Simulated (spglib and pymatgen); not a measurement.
## V₃S in I-42m

Space group I-42m (No. 121); a = b = 9.4101 Å, c = 4.5302 Å, α = β = γ = 90.00°

```json
[
 {"atom": "V", "site": "8i", "symmetry": "..m", "x": "0.2999", "y": "0.2999", "z": "0.2590"},
 {"atom": "V", "site": "8g", "symmetry": ".2.", "x": "0.1425", "y": "0.5000", "z": "0.0000"},
 {"atom": "V", "site": "8i", "symmetry": "..m", "x": "0.0913", "y": "0.0913", "z": "0.2620"},
 {"atom": "S", "site": "8f", "symmetry": ".2.", "x": "0.0000", "y": "0.2884", "z": "0.0000"}
]
```

The cell is strained by -2 % along [111]; perpendicular directions and fractional coordinates are kept.

Problem. Which space group has the crystal after this change?

Solution. Monoclinic, point group m (order 2, from 8), Pearson symbol mS32. Geometry alone; nothing is said of energy. Sites in one of the equivalent settings:

Space group Cm (No. 8); a = 4.5208 Å, b = 13.3079 Å, c = 6.8883 Å, α = 90.00°, β = 108.45°, γ = 90.00°

| atom | site | symmetry | x | y | z |
|---|---|---|---|---|---|
| V | 2a | m | 0.0409 | 0.0000 | 0.5998 |
| V | 4b | 1 | 0.2590 | 0.2999 | 0.0000 |
| V | 2a | m | 0.4410 | 0.0000 | 0.4002 |
| V | 4b | 1 | 0.3213 | 0.1787 | 0.6425 |
| V | 4b | 1 | 0.1787 | 0.3213 | 0.3574 |
| V | 2a | m | 0.3293 | 0.5000 | 0.1825 |
| V | 4b | 1 | 0.2620 | 0.0913 | 0.0000 |
| V | 2a | m | 0.1467 | 0.5000 | 0.8175 |
| S | 4b | 1 | 0.1442 | 0.1442 | 0.2884 |
| S | 4b | 1 | 0.3558 | 0.3558 | 0.7116 |

The structure is the DFT-relaxed one (GGA, GGA+U or r2SCAN) of Materials Project entry mp-7945. Analysis: spglib and pymatgen, 0.01 Å.
